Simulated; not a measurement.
# KNbTe3 (built on the sites of a database entry of KNbO3): following an unstable mode, part 2 of 2

Wanted: the energy along a soft mode of KNbTe3 (built on the sites of a database entry of KNbO3) and the structure at the end.

DFT PBEsol, scalar-relativistic, plane waves, PAW.

So far. Step 4 (The mode frozen in, largest atomic shift 0.22 Å): The run ends at a pressure of -0.13 GPa, with forces up to 0.13 eV/Å. Step 5 (Energy along the mode, all amplitudes (two of the runs …): The lowest of the steps tried is at 0.22 Å, 3.20 meV/atom below the parent; the bottom of the well need not coincide with a step.

The structure was built from a prototype and need not be the compound's stable phase.

**6. Relaxing from the distorted cell**

Starting from the lowest point found, all atoms and the cell are let go, so that strain and other modes of the same symmetry can join in.

The input, input.yaml:

```yaml
crystal:
  lattice:
    - [5.3301322801, 0.0, 0.0]
    - [0.0, 5.3301322801, 0.0]
    - [0.0, 0.0, 5.7464809201]
  atoms:
    - { symbol: K, position: [0.0010475339, 0.0010475339, 0.9739566419] }
    - { symbol: Nb, position: [0.5241935159, 0.5241935159, 0.6207267581] }
    - { symbol: Te, position: [0.5145364504, 0.5145364504, 0.0601097892] }
    - { symbol: Te, position: [0.4595111072, 0.0080160118, 0.4936034054] }
    - { symbol: Te, position: [0.0080160118, 0.4595111072, 0.4936034054] }
kpoints:
  mp_grid: { grid: [8, 8, 6] }
hamiltonian:
  xc: pbesol
scf:
  occupations: { method: methfessel_paxton, width: 0.2 }
output:
  forces: true
  stress: true
  eigenvalues: true
relax:
  adjacent_minimum: "off"
  f_tol: 0.002
  max_steps: 120
  cell: { stress_tol: 0.03 }
```

Run with:

```sh
dft run input.yaml --threads 8 --pin off --max-ram 14336MiB --backend cpu --events-out ev --progress --plain --runs-dir out
```

Numbers of over 12 decimals in the logs are rounded to 6 here.

Output:

```text
[...]
Crystal: 5 atoms, lattice volume = 163.259 Å³
Basis set: ecut = 420 eV, 3155 PW (Γ), exchange–correlation on 72×72×80 points (8 copies of the dense FFT grid, shifted against one another)
Bands: 42, of which v1, the nominal top of the filled ones, is band 35 counted from 1 (34 counted from 0)
Symmetry: 2 space group operations
[...]
k-points: 114 of 384 (time reversal used)
[...]
SCF iter   1: F=—  HF=-26717.897370 eV  |F-HF|=—  |Δ(HF+E_count)|=         —  Δρ=4.11e-3  dr2=7.25e-2  ethr=1.77e-3  ⟨swp⟩=6.7  Hψ=18614  notcnv=0
[...]
SCF iter   7: F=-26717.883965 eV  HF=-26717.883965 eV  |F-HF|=7.57e-10  |Δ(HF+E_count)|=   1.26e-7  S|Δr|=    0.00e0  Δρ=4.01e-6  dr2=2.61e-8  ethr=1.43e-10  ⟨swp⟩=9.4  Hψ=21576  notcnv=0
SCF 1 converged in 7 iterations: F = -26717.883965 eV  dr2 = 2.61e-8
[...]
relax step   1: F+E_penalty+E_count = -26717.88396500 eV  Δ(F+E_penalty+E_count) = +0.000e0 eV  max|allowed force component| = 1.264e-1 eV/Å  Δτ_max = 0.0000 Å  P = -0.129 GPa  Ω = 163.259 Å³  (7 SCF iters, dr2 threshold 1.00e-7 eV, accepted)
Crystal: 5 atoms, lattice volume = 162.088 Å³
Basis set: ecut = 420 eV, 3131 PW (Γ), exchange–correlation on 72×72×80 points (8 copies of the dense FFT grid, shifted against one another)
[...]
iter 1 solved again at ethr=2.21e-6 eV; its pass at ethr=3.10e-3 eV (dr2=1.55e-3 eV) is discarded
[...]
SCF iter   5: F=-26717.887696 eV  HF=-26717.887696 eV  |F-HF|=2.29e-8  |Δ(HF+E_count)|=   4.06e-7  S|Δr|=    0.00e0  Δρ=7.86e-6  dr2=6.69e-8  ethr=7.14e-10  ⟨swp⟩=7.9  Hψ=21384  notcnv=0
SCF 2 converged in 5 iterations: F = -26717.887696 eV  dr2 = 6.69e-8
relax step   2: F+E_penalty+E_count = -26717.88769629 eV  Δ(F+E_penalty+E_count) = -3.731e-3 eV  max|allowed force component| = 1.118e-1 eV/Å  Δτ_max = 0.0194 Å  P = -0.012 GPa  Ω = 162.088 Å³  energy of the carried Pulay correction = +1.344e-4 eV  (5 SCF iters, dr2 threshold 5.00e-7 eV, accepted)
Crystal: 5 atoms, lattice volume = 161.953 Å³
Basis set: ecut = 420 eV, 3133 PW (Γ), exchange–correlation on 72×72×80 points (8 copies of the dense FFT grid, shifted against one another)
[...]
SCF iter   5: F=-26717.889742 eV  HF=-26717.889742 eV  |F-HF|=1.43e-8  |Δ(HF+E_count)|=   1.59e-7  S|Δr|=    0.00e0  Δρ=5.49e-6  dr2=3.40e-8  ethr=7.14e-10  ⟨swp⟩=7.9  Hψ=21205  notcnv=0
SCF 3 converged in 5 iterations: F = -26717.889742 eV  dr2 = 3.40e-8
relax step   3: F+E_penalty+E_count = -26717.88974183 eV  Δ(F+E_penalty+E_count) = -2.046e-3 eV  max|allowed force component| = 4.779e-2 eV/Å  Δτ_max = 0.0146 Å  P = +0.033 GPa  Ω = 161.953 Å³  energy of the carried Pulay correction = +1.499e-4 eV  (5 SCF iters, dr2 threshold 5.00e-7 eV, accepted)
[... from here on, the SCF cycles and remarks between the steps are left out ...]
relax step   4: F+E_penalty+E_count = -26717.89101383 eV  Δ(F+E_penalty+E_count) = -1.272e-3 eV  max|allowed force component| = 2.591e-2 eV/Å  Δτ_max = 0.0336 Å  P = +0.041 GPa  Ω = 161.874 Å³  energy of the carried Pulay correction = +1.591e-4 eV  (5 SCF iters, dr2 threshold 1.43e-7 eV, accepted)
relax step   5: F+E_penalty+E_count = -26717.89135552 eV  Δ(F+E_penalty+E_count) = -3.417e-4 eV  max|allowed force component| = 1.976e-2 eV/Å  Δτ_max = 0.0126 Å  P = +0.012 GPa  Ω = 161.753 Å³  energy of the carried Pulay correction = +1.729e-4 eV  (5 SCF iters, dr2 threshold 4.19e-8 eV, accepted)
relax step   6: F+E_penalty+E_count = -26717.89172042 eV  Δ(F+E_penalty+E_count) = -3.649e-4 eV  max|allowed force component| = 1.584e-2 eV/Å  Δτ_max = 0.0082 Å  P = -0.018 GPa  Ω = 161.624 Å³  energy of the carried Pulay correction = +1.879e-4 eV  (6 SCF iters, dr2 threshold 2.44e-8 eV, accepted)
relax step   7: F+E_penalty+E_count = -26717.89201104 eV  Δ(F+E_penalty+E_count) = -2.906e-4 eV  max|allowed force component| = 7.489e-3 eV/Å  Δτ_max = 0.0093 Å  P = -0.008 GPa  Ω = 161.353 Å³  energy of the carried Pulay correction = +2.192e-4 eV  (6 SCF iters, dr2 threshold 1.57e-8 eV, accepted)
relax step   8: F+E_penalty+E_count = -26717.89208478 eV  Δ(F+E_penalty+E_count) = -7.374e-5 eV  max|allowed force component| = 8.373e-3 eV/Å  Δτ_max = 0.0130 Å  P = -0.046 GPa  Ω = 161.467 Å³  energy of the carried Pulay correction = +2.060e-4 eV  (6 SCF iters, dr2 threshold 3.51e-9 eV, accepted)
relax step   9: F+E_penalty+E_count = -26717.89211505 eV  Δ(F+E_penalty+E_count) = -3.026e-5 eV  max|allowed force component| = 6.337e-3 eV/Å  Δτ_max = 0.0033 Å  P = +0.023 GPa  Ω = 161.246 Å³  energy of the carried Pulay correction = +2.315e-4 eV  (5 SCF iters, dr2 threshold 6.48e-9 eV, accepted)
relax step  10: F+E_penalty+E_count = -26717.89212328 eV  Δ(F+E_penalty+E_count) = -8.236e-6 eV  max|allowed force component| = 1.508e-2 eV/Å  Δτ_max = 0.0030 Å  P = +0.003 GPa  Ω = 161.325 Å³  energy of the carried Pulay correction = +2.224e-4 eV  (5 SCF iters, dr2 threshold 3.02e-9 eV, accepted)
relax step  11: F+E_penalty+E_count = -26717.89213257 eV  Δ(F+E_penalty+E_count) = -9.285e-6 eV  max|allowed force component| = 6.302e-3 eV/Å  Δτ_max = 0.0010 Å  P = -0.006 GPa  Ω = 161.316 Å³  energy of the carried Pulay correction = +2.234e-4 eV  (4 SCF iters, dr2 threshold 1.42e-8 eV, accepted)
relax step  12: F+E_penalty+E_count = -26717.89213520 eV  Δ(F+E_penalty+E_count) = -2.634e-6 eV  max|allowed force component| = 4.348e-4 eV/Å  Δτ_max = 0.0007 Å  P = +0.001 GPa  Ω = 161.313 Å³  energy of the carried Pulay correction = +2.239e-4 eV  (4 SCF iters, dr2 threshold 2.48e-9 eV, accepted)
[...]
SCF iter   1: F=—  HF=-26717.891757 eV  |F-HF|=—  |Δ(HF+E_count)|=         —  Δρ=1.07e-4  dr2=4.58e-7  ethr=4.89e-7  ⟨swp⟩=3.8  Hψ=31057  notcnv=0
eigensolver tolerance schedule: the retry pair's looser diagonalisation over-reported the residual by 747.25 of it (diagonalisation noise at 0.13 of the residual, at the tolerance the schedule requests for it); recorded, not acted on — ethr = c·dr2/N_el stays at c = 1.0e-1
SCF iter   2: F=—  HF=-26717.891930 eV  |F-HF|=—  |Δ(HF+E_count)|=   1.74e-4  S|Δr|=    0.00e0  Δρ=2.74e-6  dr2=1.44e-8  ethr=6.54e-10  ⟨swp⟩=3.0  Hψ=9513  notcnv=0
[...]
SCF iter   5: F=-26717.891930 eV  HF=-26717.891930 eV  |F-HF|=1.46e-11  |Δ(HF+E_count)|=  1.53e-10  S|Δr|=    0.00e0  Δρ=7.98e-8  dr2=1.44e-11  ethr=1.00e-12  ⟨swp⟩=7.1  Hψ=29735  notcnv=0
SCF 13 converged in 5 iterations: F = -26717.891930 eV  dr2 = 1.44e-11
relax step  13: F+E_penalty+E_count = -26717.89193015 eV  Δ(F+E_penalty+E_count) = +2.051e-4 eV  max|allowed force component| = 4.277e-4 eV/Å  Δτ_max = 0.0000 Å  P = +0.000 GPa  Ω = 161.313 Å³  stress off target by 9.34e-4 GPa  SCF on the basis re-selected at this cell (its energy is not comparable with the rows above)  (5 SCF iters)
basis re-selected at this cell: Δ(F+E_penalty+E_count) = +2.051e-4 eV, ΔP = -0.000 GPa vs the last step (what re-selecting the basis moved, of the pressure what is left beyond the Pulay correction that the steps carried, after the strain that the cell walked since its last selection, with what the two solves' SCF thresholds leave and, on support functions, any second-order correction that the steps lacked; it is no m [...]
SCF converged after 5 iterations
[...]
Free energy (F): -26717.891930 eV
[...]
Internal energy: -26717.891832 eV  (E = F + TS)
E sigma→0 (E₀):  -26717.891906 eV
Entropy (-TS):   -0.000099 eV (-0.020 meV/atom)
Fermi energy:    8.348962 eV
[...]
--- Forces (eV/Å), atoms counted from 1 ---
  atom   1  K     -0.00024015    -0.00024015     0.00042767
  atom   2  Nb     0.00026033     0.00026033    -0.00000546
  atom   3  Te    -0.00011336    -0.00011336     0.00022073
  atom   4  Te    -0.00001787     0.00011005    -0.00032161
  atom   5  Te     0.00011005    -0.00001787    -0.00032161
  max |Σ_I F_I| component: 1.00e-6 eV/Å
--- Stress (GPa, compression-positive) ---
        0.000531      -0.000403      -0.000582
       -0.000403       0.000531      -0.000582
       -0.000582      -0.000582       0.000056
  P = ⅓ Tr σ = 0.0004 GPa (0.004 kbar)
--- Band table (eV; the first three rows and the last of 114) ---
  k-point 0: bands = [... 31 lower, 6.6636, 6.8547, 7.2587, 7.3817, 7.8737, 8.9937, 9.5229, 9.7550, ... 3 higher]
  k-point 1: bands = [... 31 lower, 6.5515, 6.5981, 7.0399, 7.5175, 7.9971, 9.5250, 9.5349, 9.8222, ... 3 higher]
  k-point 2: bands = [... 31 lower, 6.0642, 6.3437, 6.9878, 7.7292, 8.3338, 9.5522, 9.6434, 10.1290, ... 3 higher]
  k-point 113: bands = [... 31 lower, 5.2220, 7.9056, 8.3697, 8.9443, 9.0507, 9.0875, 9.0904, 11.0331, ... 3 higher]
--- Relaxed structure (12 steps of the walk, 12 accepted, 1 SCFs on fresh bases) ---
  F+E_penalty+E_count = -26717.89193015 eV   max|allowed force component| = 4.277e-4 eV/Å   (the final SCF, on the basis selected at the relaxed cell)
  cell:  # Å, volume = 161.3126 Å³
    - [5.356752, -0.024399, 0.041455]
    - [-0.024399, 5.356752, 0.041455]
    - [0.044693, 0.044693, 5.622480]
  atoms:
    - { symbol: K, position: [-0.00149775, -0.00149775, 0.984342] }
    - { symbol: Nb, position: [0.525217, 0.525217, 0.613931] }
    - { symbol: Te, position: [0.514555, 0.514555, 0.064270] }
    - { symbol: Te, position: [0.460225, 0.00880464, 0.489729] }
    - { symbol: Te, position: [0.00880464, 0.460225, 0.489729] }
```

Run time: 3.7 min. Hardware: 8 threads of Arm Neoverse N1, shared host; peak memory 1.1 GiB.

Relaxation path:

| step | energy less that of the first step (eV) | largest force component (eV/Å) | pressure (GPa) | volume (Å³) |
| --- | --- | --- | --- | --- |
| 1 | 0.0000 | 0.1264 | -0.13 | 163.26 |
| 2 | -0.0037 | 0.1118 | -0.01 | 162.09 |
| 3 | -0.0058 | 0.0478 | 0.03 | 161.95 |
| 4 | -0.0070 | 0.0259 | 0.04 | 161.87 |
| 5 | -0.0074 | 0.0198 | 0.01 | 161.75 |
| 6 | -0.0078 | 0.0158 | -0.02 | 161.62 |
| 7 | -0.0080 | 0.0075 | -0.01 | 161.35 |
| 8 | -0.0081 | 0.0084 | -0.05 | 161.47 |
| 9 | -0.0081 | 0.0063 | 0.02 | 161.25 |
| 10 | -0.0082 | 0.0151 | 0.00 | 161.33 |
| 11 | -0.0082 | 0.0063 | -0.01 | 161.32 |
| 12 | -0.0082 | 0.0004 | 0.00 | 161.31 |
| 13* | -0.0080 | 0.0004 | 0.00 | 161.31 |

Relaxation steps marked * repeat the geometry before them on a plane-wave basis chosen anew for their cell, so energy and pressure can jump there.

Forces are held to the 2 operations that the run works with; a distortion that breaks them can't arise in this run.

| cell as run | before | after | change |
| --- | --- | --- | --- |
| a (Å) | 5.330 | 5.357 | +0.5 % |
| b (Å) | 5.330 | 5.357 | +0.5 % |
| c (Å) | 5.746 | 5.623 | -2.2 % |
| α (°) | 90.00 | 89.10 | -1.0 % |
| β (°) | 90.00 | 89.10 | -1.0 % |
| γ (°) | 90.00 | 90.52 | +0.6 % |
| volume (Å³/atom) | 32.65 | 32.26 | -1.2 % |

The atoms that moved most (Å, as changes of fractional coordinates times the final cell):

| atom | dx | dy | dz | length |
| --- | --- | --- | --- | --- |
| K1 | -0.013 | -0.013 | 0.058 | 0.061 |
| Nb2 | 0.005 | 0.005 | -0.038 | 0.039 |
| Te3 | 0.000 | 0.000 | 0.023 | 0.023 |
| Te4 | 0.004 | 0.004 | -0.022 | 0.022 |
| Te5 | 0.004 | 0.004 | -0.022 | 0.022 |

The relaxed structure:

```xyz
5
Lattice="5.3568 -0.0244 0.0415 -0.0244 5.3568 0.0415 0.0447 0.0447 5.6225" Properties=species:S:1:pos:R:3 pbc="T T T"
K     0.0360    0.0360    5.5343
Nb    2.8281    2.8281    3.4954
Te    2.7467    2.7467    0.4040
Te    2.4870    0.0578    2.7729
Te    0.0578    2.4870    2.7729
```

Numbers from this step:

* pressure: 3.73e-4 GPa
* volume per atom: 32.26 Å³

The distorted start has space group Cm; the relaxation ends in Cm.

**7. The new phase in its own primitive cell**

The relaxed structure is symmetrised, reduced to its primitive cell and relaxed tightly, as its phonons need.

input.yaml, the sections that differ from step 6:

```yaml
crystal:
  lattice:
    - [3.7707702648, -3.805048445, 0.0]
    - [3.7707702648, 3.805048445, 0.0]
    - [-0.1250138865, 0.0, 5.6214456988]
  atoms:
    - { symbol: K, position: [0.0014977506, 0.0014977506, 0.9843415477] }
    - { symbol: Nb, position: [0.4747825899, 0.4747825899, 0.6139308497] }
    - { symbol: Te, position: [0.4854449139, 0.4854449139, 0.0642701534] }
    - { symbol: Te, position: [0.5397747683, 0.9911953581, 0.4897287246] }
    - { symbol: Te, position: [0.9911953581, 0.5397747683, 0.4897287246] }
relax:
  adjacent_minimum: "off"
  f_tol: 0.001
  max_steps: 60
  cell: { stress_tol: 0.01 }
# kpoints, hamiltonian, scf, output: as in step 6
```

Output:

```text
[...]
Crystal: 5 atoms, lattice volume = 161.313 Å³
Basis set: ecut = 420 eV, 3121 PW (Γ), exchange–correlation on 72×72×80 points (8 copies of the dense FFT grid, shifted against one another)
Bands: 42, of which v1, the nominal top of the filled ones, is band 35 counted from 1 (34 counted from 0)
Symmetry: 2 space group operations
[...]
k-points: 114 of 384 (time reversal used)
[...]
cell:  # Å, volume = 161.3126 Å³
    - [3.7707702648, -3.805048445, 0.0]
    - [3.7707702648, 3.805048445, 0.0]
    - [-0.1250138865, 0.0, 5.6214456988]
  atoms:
    - { symbol: K, position: [0.00149775, 0.00149775, 0.984342] }
    - { symbol: Nb, position: [0.4747825899, 0.4747825899, 0.613931] }
    - { symbol: Te, position: [0.485445, 0.485445, 0.064270] }
    - { symbol: Te, position: [0.539775, 0.991195, 0.489729] }
    - { symbol: Te, position: [0.991195, 0.539775, 0.489729] }
[key lines of the parts left out:]
SCF converged after 6 iterations
Free energy (F): -26717.891930 eV
Fermi energy:    8.348963 eV
P = ⅓ Tr σ = 0.0004 GPa (0.004 kbar)
```

Wall time 40 s (8 threads); peak memory 1 GiB.

Little changed from the start: no atom moved by 0.005 Å and no cell edge by 0.1 %.

This step gave:

- pressure: 3.76e-4 GPa

The largest force component left is 0.43 meV/Å and the pressure is 0.000 GPa, within the tolerances set. The cell now holds 32.26 Å³/atom.

**8. Modes of the new phase**

A relaxed structure may still be a saddle point, so its zone-centre modes are computed. No field response is asked, since the mesh shows no gap.

Edit input.yaml of step 7 so:

```diff
@@ -18,9 +18,4 @@
 output:
-  forces: true
-  stress: true
   eigenvalues: true
-relax:
-  adjacent_minimum: "off"
-  f_tol: 0.001
-  max_steps: 60
-  cell: { stress_tol: 0.01 }
+phonons:
+  method: dfpt
```

Output:

```text
[...]
Crystal: 5 atoms, lattice volume = 161.313 Å³
Basis set: ecut = 420 eV, 3121 PW (Γ), exchange–correlation on 72×72×80 points (8 copies of the dense FFT grid, shifted against one another)
Bands: 42, of which v1, the nominal top of the filled ones, is band 35 counted from 1 (34 counted from 0)
Symmetry: 2 space group operations
k-points: 196 of 384 (irreducible under 1 space group operation, time reversal used)
[...]
SCF iter   1: F=—  HF=-26717.902181 eV  |F-HF|=—  |Δ(HF+E_count)|=         —  Δρ=3.98e-3  dr2=5.67e-2  ethr=1.77e-3  ⟨swp⟩=6.8  Hψ=32338  notcnv=0
[...]
SCF iter  11: F=-26717.891930 eV  HF=-26717.891930 eV  |F-HF|=3.64e-12  |Δ(HF+E_count)|=  7.28e-12  S|Δr|=    0.00e0  Δρ=2.65e-8  dr2=1.22e-12  ethr=1.00e-12  ⟨swp⟩=9.8  Hψ=42154  notcnv=0
SCF 1 converged in 11 iterations: F = -26717.891930 eV  dr2 = 1.22e-12
[...]
SCF converged after 11 iterations
[...]
Free energy (F): -26717.891930 eV
[...]
Internal energy: -26717.891832 eV  (E = F + TS)
E sigma→0 (E₀):  -26717.891906 eV
Entropy (-TS):   -0.000099 eV (-0.020 meV/atom)
Fermi energy:    8.348963 eV
[...]
--- Band table (eV; the first three rows and the last of 196) ---
  k-point 0: bands = [... 31 lower, 6.6636, 6.8547, 7.2587, 7.3817, 7.8737, 8.9937, 9.5229, 9.7550, ... 3 higher]
  k-point 1: bands = [... 31 lower, 6.5515, 6.5981, 7.0399, 7.5175, 7.9971, 9.5250, 9.5349, 9.8222, ... 3 higher]
  k-point 2: bands = [... 31 lower, 6.0642, 6.3437, 6.9878, 7.7292, 8.3338, 9.5522, 9.6434, 10.1290, ... 3 higher]
  k-point 195: bands = [... 31 lower, 5.2220, 7.9056, 8.3697, 8.9443, 9.0507, 9.0875, 9.0904, 11.0331, ... 3 higher]
[...]
k mesh reduced under 1 symmetry operation, with k and −k counted as one. Each operation leaves every solved perturbation unchanged. A smaller set is not used because it would not reduce the number of displacements times k-points to solve
  ASR residual: 6.957e-5 → 0.000e0 eV/Å²; symmetrization residual: 2.776e-5 eV/Å²
  ASR residual per site (eV/Å²): 6.96e-5 2.27e-5 2.04e-5 4.67e-5 4.67e-5
[...]
```

It took 7.4 min on 8 threads; peak memory 4.3 GiB; 56 min of CPU time.

This step gave:

- sum-rule residual before enforcement: 6.96e-5 eV/Å²
- point group: m
- highest optical mode at the zone centre (no LO-TO term): 253.1 cm⁻¹
- lowest optical zone-centre mode: -51.59 cm⁻¹

Patterns of degenerate modes are one choice out of their space. The modes at Γ (shares of kinetic energy by element, %) (negative means imaginary):

| mode | frequency (cm⁻¹) | symmetry | K % | Nb % | Te % |
| --- | --- | --- | --- | --- | --- |
| 1 | -51.6 | A'' | 0 | 25 | 75 |
| 2 | 0.0 | acoustic | 8 | 18 | 74 |
| 3 | 0.0 | acoustic | 8 | 18 | 74 |
| 4 | 0.0 | acoustic | 8 | 18 | 74 |
| 5 | 48.2 | A'' | 0 | 1 | 99 |
| 6 | 52.7 | A' | 8 | 1 | 91 |
| 7 | 62.8 | A'' | 49 | 13 | 38 |
| 8 | 66.6 | A' | 42 | 27 | 31 |
| 9 | 70.7 | A' | 69 | 14 | 17 |
| 10 | 77.8 | A'' | 43 | 7 | 50 |
| 11 | 87.7 | A' | 54 | 11 | 35 |
| 12 | 93.6 | A' | 11 | 16 | 72 |
| 13 | 173.8 | A' | 0 | 36 | 64 |
| 14 | 179.1 | A'' | 0 | 36 | 64 |
| 15 | 253.1 | A' | 0 | 59 | 41 |

Displacements in mode 1 (-51.6 cm⁻¹), the largest set to 1:
```
K1   0.00 -0.14  0.00
Nb2  0.00  1.00  0.00
Te3  0.00  0.23  0.00
Te4  0.87 -0.46 -0.30
Te5 -0.87 -0.46  0.30
```

Displacements in mode 5 (48.2 cm⁻¹), the largest set to 1:
```
K1   0.00 -0.09  0.00
Nb2  0.00  0.19  0.00
Te3  0.00 -0.74  0.00
Te4 -0.17  0.31 -1.00
Te5  0.17  0.31  1.00
```

Before it was imposed, the acoustic sum rule was missed by 7.0e-5 eV/Å². Small misses are needed for a sound result but don't prove that mesh and cutoff are converged. The lowest optical mode is imaginary, 51.6i cm⁻¹, so the energy falls along it.

**9. Summary of results**

```json
{"unstable mode of the parent": "q = (0, 0, 0), 32i cm⁻¹", "depth at the lowest point sampled": "3.20 meV/atom", "largest atomic shift at that point": "0.22 Å", "space group reached (within 0.01 Å)": "Cm", "energy gained over the parent (first relaxation, on the mesh of the frozen mode)": "4.79 meV/atom", "volume per atom, phase reached": "32.3 Å³", "lowest optical zone-centre mode, phase reached": "-51.6 cm⁻¹", "highest optical mode at the zone centre (no LO-TO term), phase reached": "253 cm⁻¹"}
```

What this shows: Along this mode the structure falls into Cm, 4.79 meV/atom below the parent. At the parent's cell the well is 3.204 meV/atom deep on the steps tried, with its lowest point at a shift of 0.22 Å. Relaxing atoms and cell changes the gain by +1.59 meV/atom against the lowest step (energies at zero smearing). The new phase still has an imaginary mode at the zone centre of its cell, so it is a saddle point on the way to a lower structure. Of the 3 patterns followed to their end from this parent, this one ends 12.0 meV/atom above the lowest, Amm2. Each path keeps the symmetry of its pattern, so a lower phase may lie along a pattern not tried. With no gap, or one that is small against the smearing, the frequencies hang on the k mesh and the smearing, most of all near Kohn anomalies. Spin-orbit coupling is left out, which can matter for the heavy elements here. The starting cell was built on a prototype and not taken from a measurement, so the phase need not exist.

[Logs are printed without paths, hosts, clocks, repeated set-up lines and the standing remarks that a program may print on its own settings, such as how far it seeks lower states.]

[Hosts, paths, dates, database ids (printed as entryN), source tags and the programs' standing remarks are cut or masked in the printed files.]
